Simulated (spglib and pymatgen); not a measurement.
# Hf3GeO8: a form to analyse

Space group I-42m (No. 121); a = 4.9658 Å, b = 4.9658 Å, c = 10.3880 Å, α = 90.00°, β = 90.00°, γ = 90.00°

| atom | site | symmetry | x | y | z |
|---|---|---|---|---|---|
| Hf | 4d | -4.. | 0.0000 | 0.5000 | 0.2500 |
| Hf | 2b | -42m | 0.0000 | 0.0000 | 0.5000 |
| Ge | 2a | -42m | 0.0000 | 0.0000 | 0.0000 |
| O | 8i | ..m | 0.3028 | 0.3028 | 0.1597 |
| O | 8i | ..m | 0.2841 | 0.2841 | 0.4106 |

Task: Treat the ions as point charges Hf +4, Ge +4, O -2: what are the Madelung potentials and the lattice sum per formula unit?

Result: Ewald energy -545.60 eV per Hf3GeO8 (-52643 kJ/mol). Potentials: Hf (4d) -42.98 V, Hf (2b) -43.37 V, Ge (2a) -46.52 V, O (8i at 0.303, 0.303, 0.160) 23.96 V, O (8i at 0.284, 0.284, 0.411) 24.51 V (zero of potential: the cell average). This is the point-charge term alone, without repulsion, polarisation or covalency.

Coordinates from mp-1212158 of the Materials Project (computed, not measured). Analysis: spglib and pymatgen, 0.01 Å.
